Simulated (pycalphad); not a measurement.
**Phase fractions of Al-15.7Sn (at.%)**

Source of the numbers: pycalphad with the COST 507 light-alloy database (1999); pressure 1 atm. The data set is of 1999 and partly superseded. Amounts are mole fractions of atoms.

```csv
T (K),liquid,fcc,bct (Sn)
880,1.000,-,-
840,___,___,-
800,0.233,0.767,-
760,0.205,0.795,-
720,___,___,-
680,0.179,0.821,-
640,0.172,0.828,-
600,0.167,0.833,-
560,0.163,0.837,-
520,0.161,0.839,-
480,-,0.842,0.158
440,-,0.842,0.158
400,-,0.843,0.157
360,-,0.843,0.157
```

Task: Complete the blanks.

Result: 
- 840, liquid: 0.298
- 840, fcc: 0.702
- 720, liquid: 0.189
- 720, fcc: 0.811
